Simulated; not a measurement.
# Variants of one calculation on Cs2LiYI6 (Fm-3m, 10 atoms in the cell)

```yaml
crystal:
  lattice:
    - [0.00000, 6.02671, 6.02671]
    - [6.02671, 0.00000, 6.02671]
    - [6.02671, 6.02671, 0.00000]
  atoms:
    - { symbol: Cs, position: [0.75000, 0.75000, 0.75000] }
    - { symbol: Cs, position: [0.25000, 0.25000, 0.25000] }
    - { symbol: Li, position: [0.50000, 0.50000, 0.50000] }
    - { symbol: Y, position: [0.00000, 0.00000, 0.00000] }
    - { symbol: I, position: [0.74862, 0.25138, 0.25138] }
    - { symbol: I, position: [0.25138, 0.74862, 0.74862] }
    - { symbol: I, position: [0.25138, 0.74862, 0.25138] }
    - { symbol: I, position: [0.74862, 0.25138, 0.74862] }
    - { symbol: I, position: [0.25138, 0.25138, 0.74862] }
    - { symbol: I, position: [0.74862, 0.74862, 0.25138] }
```

Base run A: PBE0, self-consistent single point.

Its settings: basis.ecutwfc = 30.9 Ry; kpoints.mp_grid.grid = 2 2 2; hamiltonian.xc = pbe0; hamiltonian.pseudopotentials = {kind: paw}, with the files named one by one; scf.occupations.method = gaussian; scf.occupations.width = 0.0007 Ry.

The starting cell comes from a database of computed structures (which also holds hypothetical and non-ambient phases and stackings), without a prior relaxation at this level. Its lattice was rescaled by a random factor within 2.5 % of one. Spin-orbit coupling is off. The program's pressure includes its estimate of the finite-basis (Pulay) stress.

ΔF is the free energy per atom less that of run A. A dash stands where there is no value to compare (another energy zero or no entropy term, no result, no spin, no clean gap, or a mesh too coarse for one). Absolute energies have different zeros for different potentials, functionals, Hubbard and dispersion terms and are not compared across them.

Runs D sample the zone with one or two k-points, far too few for so small a cell.

Runs:
- B: hamiltonian.xc: pbe0 → pbesol; hamiltonian.pseudopotentials: {kind: paw}, with the files named one by one → {kind: paw} (the program's default PAW files) [PBEsol]
- C: hamiltonian.xc: pbe0 → hse06 [HSE06]
- D: kpoints.mp_grid.grid: 2 2 2 → 1 1 1
- E: scf.convergence.dr2_threshold: default (1e-07 eV) → 0.001 eV
- F: scf.mixing.algorithm: default (the program chose MSR1) → anderson; scf.mixing.beta: default → 0.3
- G: scf.mixing.preconditioner: default (the program chose none) → local_kerker

```
run  ΔF (meV/atom)  pressure (GPa)  largest force (eV/Å)  gap on the mesh (eV)  k-points  rough core time (s)
---  -------------  --------------  --------------------  --------------------  --------  -------------------
A             0.00           -0.13                 0.118                 4.737         3                  300
B                –           -0.96                 0.157                 2.925         3                   10
C                –           -0.10                 0.120                 4.015         3                  300
D            352.3            3.05                 0.308                 4.768         1                   50
E             0.00           -0.13                 0.118                 4.737         3                  300
F             0.00           -0.13                 0.118                 4.737         3                  200
G             0.00           -0.13                 0.118                 4.737         3                  200
```

Run B against A: The pressure goes from -0.13 to -0.96 GPa, the largest force goes from 0.118 to 0.157 eV/Å and the gap on the mesh goes from 4.737 to 2.925 eV.

Run C against A: The pressure moves little (-0.13 to -0.10 GPa), the largest force hardly changes (0.118 to 0.120 eV/Å) and the gap on the mesh goes from 4.737 to 4.015 eV.

Run D against A: The free energy goes up by 352 meV/atom, the pressure goes from -0.13 to 3.05 GPa, the largest force goes from 0.118 to 0.308 eV/Å and the gap on the mesh goes from 4.737 to 4.768 eV.

Keys are those of the program.
